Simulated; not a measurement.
# Refining one setting for NaInP₂O₇ (P1, 44 atoms in the cell)

```
NaInP2O7
1.0
    7.50030     0.00000     0.00000
    0.00000     8.17740     0.00000
   -3.70589     0.00000     9.11008
In P Na O
4 8 4 28
Direct
  0.74060   0.99607   0.25219
  0.26195   0.49622   0.25190
  0.25828   0.00246   0.75231
  0.75331   0.50129   0.75751
  0.67301   0.20793   0.94751
  0.32479   0.72647   0.54284
  0.32991   0.78277   0.04596
  0.68448   0.27514   0.46301
  0.92334   0.74345   0.54013
  0.07535   0.24939   0.95878
  0.07082   0.24265   0.45638
  0.93105   0.74278   0.04321
  0.29145   0.01321   0.27916
  0.71392   0.52777   0.21553
  0.72269   0.97915   0.71800
  0.28550   0.48386   0.79555
  0.02595   0.09060   0.36604
  0.97397   0.58704   0.11545
  0.96641   0.90799   0.62604
  0.03015   0.40871   0.87460
  0.81278   0.77226   0.37599
  0.18239   0.26920   0.13112
  0.18234   0.22761   0.61905
  0.82467   0.72250   0.87875
  0.61125   0.10528   0.39265
  0.37097   0.61365   0.10807
  0.38243   0.89361   0.60127
  0.61530   0.39186   0.89786
  0.82770   0.87819   0.09726
  0.18429   0.37147   0.40201
  0.17056   0.12354   0.89875
  0.83539   0.63806   0.60628
  0.54282   0.09455   0.85852
  0.46153   0.58433   0.64953
  0.45830   0.91287   0.14870
  0.53203   0.40937   0.34860
  0.69858   0.21096   0.11711
  0.29196   0.71373   0.38819
  0.29897   0.78851   0.88293
  0.68884   0.29245   0.61145
  0.86355   0.17640   0.92744
  0.12900   0.67303   0.55753
  0.13076   0.83899   0.06390
  0.86669   0.33264   0.43495
```

Level of theory: PBEsol, default PAW files made with PBE (plane waves).

The starting cell comes from a database of published, mostly measured structures (it also holds non-ambient and calculated ones), without a prior relaxation at this level. Its atoms were displaced at random from the sites of space group no. 14. In the base run, with a pressure of about 4 GPa the cell is away from its equilibrium volume at this level. In the base run, forces exceed 1 eV/Å. The program's pressure includes its estimate of the finite-basis (Pulay) stress.

Held fixed: kpoints.mp_grid.grid = 3 2 2; hamiltonian.xc = pbesol; hamiltonian.pseudopotentials = {kind: paw} (the program's default PAW files); scf.occupations.method = gaussian; scf.occupations.width = 0.136 eV.

ΔF is the free energy per atom less that of the last row (840 eV).

The first pressure column holds the program's estimate of the finite-basis (Pulay) stress, which hides part of the cutoff error; the other is without it.

```tsv
basis.ecutwfc	ΔF (meV/atom)	pressure (GPa)	largest force (eV/Å)	gap on the mesh (eV)	pressure at a fixed set of plane waves (GPa)	plane waves	iterations
170 eV	11694.8	4.94	8.996	2.519	-425.97	2837	11
210 eV	4114.7	6.08	9.047	3.281	-187.93	3863	10
250 eV	1371.2	6.83	10.415	3.538	-75.52	5051	10
295 eV	360.2	4.53	11.098	3.661	-22.66	6407	9
335 eV	102.7	3.93	11.208	3.693	-5.40	7791	9
380 eV	22.4	4.03	11.206	3.702	1.47	9381	9
420 eV	5.1	4.10	11.202	3.706	3.43	10961	9
485 eV	1.09	4.11	11.201	3.707	4.08	13537	9
545 eV	0.82	4.11	11.200	3.707	4.08	16213	9
630 eV	0.38	4.10	11.200	3.707	4.09	20037	9
735 eV	0.22	4.10	11.200	3.707	4.09	25283	9
840 eV	0.00	4.10	11.200	3.707	4.08	30931	9
```

Pressure within 1 GPa of the last row: from basis.ecutwfc = 295 eV on; the one before it is off by 2.7 GPa. The value it settles on is 4.1 GPa at this level of theory and with the other settings as held.

Energy within 10 meV/atom of the last row: from basis.ecutwfc = 420 eV on; the one before it is off by 22 meV/atom.

The gap is read on the k-point mesh of the run and can differ from the gap over the whole zone at this level.

Keys are those of the program.
